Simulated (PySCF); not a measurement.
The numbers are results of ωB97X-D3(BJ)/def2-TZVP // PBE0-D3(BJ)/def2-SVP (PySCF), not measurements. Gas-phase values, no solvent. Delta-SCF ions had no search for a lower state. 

Reference species (SMILES): `c12ccccc1cco2` (neutral, multiplicity 1).

```json
{
  "S1 oscillator strength": "0.043",
  "vertical ionisation energy (Delta-SCF)": "8.39 eV",
  "adiabatic ionisation energy (no zero-point term)": "8.22 eV",
  "HOMO–LUMO gap": "9.87 eV"
}
```

After one change: the S1 oscillator strength stays essentially unchanged; the vertical ionisation energy (Delta-SCF) falls by 0.16 eV; the adiabatic ionisation energy (no zero-point term) falls by 0.18 eV; the HOMO–LUMO gap falls by 1.47 eV.

Question: Name the change that produced these shifts. The new species is one of these.
A. `[CH]1=Cc2cccc[c]2[AlH]1`
B. `F[Si]1(F)C=Cc2ccccc21`
C. `[CH]1=Cc2cccc[c]2[GeH2]1`
D. `O=S1(=O)C=Cc2ccccc21`

Answer: A, `[CH]1=Cc2cccc[c]2[AlH]1`
